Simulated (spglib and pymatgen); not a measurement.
Space group P-1 (No. 2); a = 6.607 Å, b = 7.091 Å, c = 10.836 Å, α = 71.20°, β = 76.75°, γ = 63.73°

```tsv
atom	site	symmetry	x	y	z
Te	2i	1	0.2527	0.2565	0.2411
Os	1a	-1	0.0000	0.0000	0.0000
Cl	2i	1	0.0275	0.6908	0.5833
Cl	2i	1	0.4291	0.4310	0.3018
Cl	2i	1	0.6108	0.2046	0.0102
Cl	2i	1	0.0058	0.0226	0.2096
Cl	2i	1	0.0691	0.3171	0.9065
Cl	2i	1	0.5146	0.0886	0.6466
```

### Question
Generate every atomic position in the conventional cell.

### Answer
15 atoms, in fractional coordinates:

```json
[
 {"atom": "Te", "x": "0.2527", "y": "0.2565", "z": "0.2411"},
 {"atom": "Te", "x": "0.7473", "y": "0.7435", "z": "0.7589"},
 {"atom": "Os", "x": "0.0000", "y": "0.0000", "z": "0.0000"},
 {"atom": "Cl", "x": "0.0275", "y": "0.6908", "z": "0.5833"},
 {"atom": "Cl", "x": "0.9725", "y": "0.3092", "z": "0.4167"},
 {"atom": "Cl", "x": "0.4291", "y": "0.4310", "z": "0.3018"},
 {"atom": "Cl", "x": "0.5709", "y": "0.5690", "z": "0.6982"},
 {"atom": "Cl", "x": "0.3892", "y": "0.7954", "z": "0.9898"},
 {"atom": "Cl", "x": "0.6108", "y": "0.2046", "z": "0.0102"},
 {"atom": "Cl", "x": "0.0058", "y": "0.0226", "z": "0.2096"},
 {"atom": "Cl", "x": "0.9942", "y": "0.9774", "z": "0.7904"},
 {"atom": "Cl", "x": "0.0691", "y": "0.3171", "z": "0.9065"},
 {"atom": "Cl", "x": "0.9309", "y": "0.6829", "z": "0.0935"},
 {"atom": "Cl", "x": "0.4854", "y": "0.9114", "z": "0.3534"},
 {"atom": "Cl", "x": "0.5146", "y": "0.0886", "z": "0.6466"}
]
```

The structure is the DFT-relaxed one (GGA, GGA+U or r2SCAN) of Materials Project entry mp-28866. By spglib and pymatgen, symprec 0.01 Å.
